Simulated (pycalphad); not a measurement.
Computed with pycalphad from the COST 507 light-alloy database (1999), at 1 atm. The database dates from 1999; later assessments differ in places, in temperatures and in the compounds included. Diffusion is slow at the low end, where real alloys seldom reach equilibrium.

Mo-0.3153Ti (wt.%): equilibrium cooling sequence

```tsv
T (°C)	phases above	phases below
2618.5	LIQUID	BCC_A2 + LIQUID
2615.9	BCC_A2 + LIQUID	BCC_A2
```

Changes were sought between steps of 75 K, so a narrower field can be missed.

BCC_A2 is bcc.
